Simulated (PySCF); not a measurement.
Gas-phase reaction: Ga2H6 + 3 H2 + 2 N = 2 GaH3.NH3

Method: PySCF energies plus ideal-gas RRHO corrections (1 bar). † marks an energy on the PBE0/def2-TZVP geometry and frequencies; other levels use their own. Open shells (unrestricted): N (multiplicity 4); the rest are closed-shell singlets. Ga: all electrons, no relativistic terms. Adducts (GaH3.NH3) have no counterpoise correction, and HF, PBE, BLYP, B3LYP and PBE0 lack dispersion. Ga2H6, GaH3.NH3: computed as isolated molecules; such fragments, hydroxides, amides, oligomers or adducts are transient or little studied in the gas.

PBE0/def2-TZVP gives ΔH°(298 K) = -1122 kJ.

**Question.** What do PBE0/def2-SVP†, r2SCAN/def2-TZVP†, PBE/def2-SVP give?

**Answer.** PBE0/def2-SVP†: -1157 kJ; r2SCAN/def2-TZVP†: -1079 kJ; PBE/def2-SVP: -1208 kJ. For scale, ΔH°(298 K) is -1122 kJ at this level, -1119 kJ at ωB97M-V/def2-TZVP†, and runs from -1378 to -592 kJ over the 19 levels computed († marks an energy on the PBE0/def2-TZVP geometry).
